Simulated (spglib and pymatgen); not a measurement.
```cif
data_Li4Mo2O6
_chemical_formula_sum 'Li4 Mo2 O6'
_space_group_name_H-M_alt 'P-1'
_space_group_IT_number 2
_space_group_name_Hall '-P 1'
_cell_length_a 4.93121
_cell_length_b 4.93602
_cell_length_c 5.21168
_cell_angle_alpha 82.141
_cell_angle_beta 71.191
_cell_angle_gamma 62.859
loop_
_space_group_symop_operation_xyz
  'x, y, z'
  '-x, -y, -z'
loop_
_atom_site_label
_atom_site_type_symbol
_atom_site_symmetry_multiplicity
_atom_site_Wyckoff_symbol
_atom_site_fract_x
_atom_site_fract_y
_atom_site_fract_z
_atom_site_occupancy
Li1 Li 2 i 0.14090 0.19215 0.01209 1
Li2 Li 1 e 0.50000 0.50000 0.00000 1
Li3 Li 1 g 0.00000 0.50000 0.50000 1
Mo1 Mo 2 i 0.64259 0.13867 0.50334 1
O1 O 2 i 0.06417 0.85646 0.27116 1
O2 O 2 i 0.27571 0.49388 0.72368 1
O3 O 2 i 0.41213 0.17691 0.23285 1
```

### Question
Describe the stacking of atomic layers parallel to (011) and the surface mesh of an ideal cut.

### Answer
Surface mesh 4.931 Å × 6.670 Å, angle 94.9°, area 32.77 Å². The stacking repeats (up to a lateral shift) every 3.261 Å. Layers (atoms within 0.1 Å grouped), per mesh:

```csv
layer,height (Å),atoms,formal charge,gap to next (Å)
1,0.02,O Li,-1,0.27
2,0.29,O,-2,0.42
3,0.71,Li,+1,0.42
4,1.13,O,-2,0.27
5,1.40,Li O,-1,0.48
6,1.88,Mo,+4,0.17
7,2.05,O,-2,0.29
8,2.34,Li,+1,0.29
9,2.63,O,-2,0.17
10,2.80,Mo,+4,0.48
```

With formal charges Li +1, Mo +4, O -2: every repeat unit of whole layers carries a dipole, Tasker type III (polar); the ideal cut needs charge compensation.

Coordinates from mp-694855 of the Materials Project (computed, not measured). Analysis: spglib and pymatgen, 0.01 Å.
